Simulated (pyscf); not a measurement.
**Four-centre exchange: H₃Si–SiH(SiH₃)–GeH₃ (SMILES [SiH3][SiH]([SiH3])[GeH3]) + HCl (SMILES Cl) → H₃Si–SiH(Cl)–GeH₃ (SMILES [SiH3][SiH](Cl)[GeH3]) + SiH₄ (SMILES [SiH4])**

Gas phase, singlet surface, charge 0. Bonds broken: Si1–Si3, Cl15–H16. Bonds formed: Si1–Cl15, Si3–H16. Optimised with ωB97X-D3(BJ)/def2-SVP in PySCF.

Transition state (Å):

```xyz
16

Si     0.1605    -0.1937     0.2811
Ge     0.2854     2.1049     0.9690
Si    -2.3564     0.0496     0.9603
Si     0.2299    -0.3774    -2.0307
H      1.0753    -0.9080     1.2006
H     -0.8367     2.9628     0.3622
H      1.6342     2.6245     0.4379
H      0.2566     2.2682     2.4970
H     -2.6281     0.8613    -0.2490
H     -3.3685    -1.0139     1.1693
H     -2.1623     0.8722     2.1793
H      1.0960    -1.5076    -2.4411
H     -1.1708    -0.4860    -2.5139
H      0.7973     0.9013    -2.5731
Cl    -0.7839    -2.7061    -0.2693
H     -1.2184    -1.0967     0.6287
```

One imaginary mode, 650i cm⁻¹; descent along it reached the two sides named.

| bond | change | reactant side (Å) | saddle | product side |
|---|---|---|---|---|
| Si1–Si3 | breaks | 2.330 | 2.6 | 4.7 |
| Cl15–H16 | breaks | 1.285 | 1.894 | 3.0 |
| Si1–Cl15 | forms | 3.6 | 2.7 | 2.086 |
| Si3–H16 | forms | 3.3 | 1.649 | 1.488 |

Electronic energies relative to the separated reactants (kcal/mol):

```tsv
level	barrier	reaction energy	reverse barrier
ωB97X-D3(BJ)/def2-TZVP	36.8	-17.1	53.9
PBE/def2-TZVP	33.9	-16.1	50.0
r²SCAN/def2-TZVP	34.4	-18.0	52.4
B3LYP-D3(BJ)/def2-TZVP	34.7	-18.8	53.5
PBE0-D3(BJ)/def2-TZVP	34.7	-15.9	50.6
M06-2X/def2-TZVP	35.9	-20.1	56.0
ωB97M-D3(BJ)/def2-TZVP	37.0	-19.6	56.6
HF/def2-TZVP	55.7	-23.8	79.5
```

With ωB97M-D3(BJ)/def2-TZVP energies and thermal terms (ideal gas, 1 atm, RRHO with modes under 100 cm⁻¹ raised to 100, one conformer, R ln 2 for chiral ones without a mode under 150 cm⁻¹), in kcal/mol:

```csv
T (K),ΔH‡,ΔG‡,ΔH,ΔG
298,36.8,48.3,-19.5,-18.9
600,36.8,59.9,-20.3,-18.0
900,37.0,71.5,-20.8,-16.8
1200,37.4,82.9,-21.1,-15.4
```

At the saddle there is also a short H–Si contact that neither side keeps. This is the saddle that the search found; another between the same sides may lie lower. Elements up to Kr have no core potential and no relativistic terms here.
